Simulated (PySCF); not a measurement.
Gas-phase reaction: N2O + O ⇌ 2 NO

Method: PySCF energies plus ideal-gas RRHO corrections (1 bar). Table values come from the NASA 1993 polynomials. † marks an energy on the PBE0/def2-TZVP geometry and frequencies; other levels use their own. CCSD(T) freezes the core. 6-31G* has spherical d functions here. Open shells (unrestricted): O (multiplicity 3, electronic degeneracy 9), NO (multiplicity 2, electronic degeneracy 4); the rest are closed-shell singlets. Spin-orbit splitting is ignored; it lowers the true energy and changes the entropy of O, NO. B3LYP is the form with VWN-RPA correlation. CCSD(T) isn't extrapolated to the basis-set limit; its ΔH°(298 K) is -143.7 kJ in def2-SVP and -143.1 kJ in def2-TZVPP. The harmonic model lacks anharmonicity and excited electronic states, which grow with temperature; levels with a mode under 35 cm⁻¹ are left out.

log10 K (1 bar standard state):

```json
[
 {"T (K)": "500", "table": "17.6", "B3LYP/6-31G*": "17.5", "BLYP/def2-TZVP†": "18.3", "CCSD(T)/def2-TZVPP†": "17.1"},
 {"T (K)": "1000", "table": "9.7", "B3LYP/6-31G*": "9.7", "BLYP/def2-TZVP†": "10.1", "CCSD(T)/def2-TZVPP†": "9.5"},
 {"T (K)": "1400", "table": "7.4", "B3LYP/6-31G*": "7.4", "BLYP/def2-TZVP†": "7.7", "CCSD(T)/def2-TZVPP†": "7.3"},
 {"T (K)": "2000", "table": "5.6", "B3LYP/6-31G*": "5.7", "BLYP/def2-TZVP†": "5.9", "CCSD(T)/def2-TZVPP†": "5.6"},
 {"T (K)": "2500", "table": "4.8", "B3LYP/6-31G*": "4.8", "BLYP/def2-TZVP†": "5.0", "CCSD(T)/def2-TZVPP†": "4.7"}
]
```
Ten kJ in ΔG° is worth 1.04 decades in K at 500 K and 0.21 at 2500 K.
